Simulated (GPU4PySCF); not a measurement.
Hf(Cp)2(Me)2 (C12H16Hf), SMILES [CH3][Hf+2][CH3].c1cc[cH-]c1.c1cc[cH-]c1 (of its parts, which are bonded in the computed structure), neutral, multiplicity 1.

The structure is a stationary point at r2SCAN-D4/def2-TZVP. The multiplicity is an assumed one; no other spin state was optimised. The isomer is the one that the SMILES or the coordinates give; other isomers of the formula were not compared. The def2 effective core potentials stand for the cores of Hf; spin–orbit coupling is left out.

Vertical ionisation energy (IE) and electron affinity (EA) in eV. Rows of orbital energies are one-electron estimates. Where ΔSCF, EOM or ADC give a negative EA the extra electron is unbound and the value depends on the basis.

```tsv
level	IE	EA
−ε(HOMO), −ε(LUMO), B3LYP/def2-TZVPD (GPU4PySCF)	[?]	[?]
−ε(HOMO), −ε(LUMO), PBE/def2-TZVPD (GPU4PySCF)	5.66	1.75
```

Q: Complete the blanks. (An estimate is asked for; the answer gives what the named calculation found.)

A: 
- −ε(HOMO), −ε(LUMO), B3LYP/def2-TZVPD (GPU4PySCF), IE: 6.65
- −ε(HOMO), −ε(LUMO), B3LYP/def2-TZVPD (GPU4PySCF), EA: 1.03
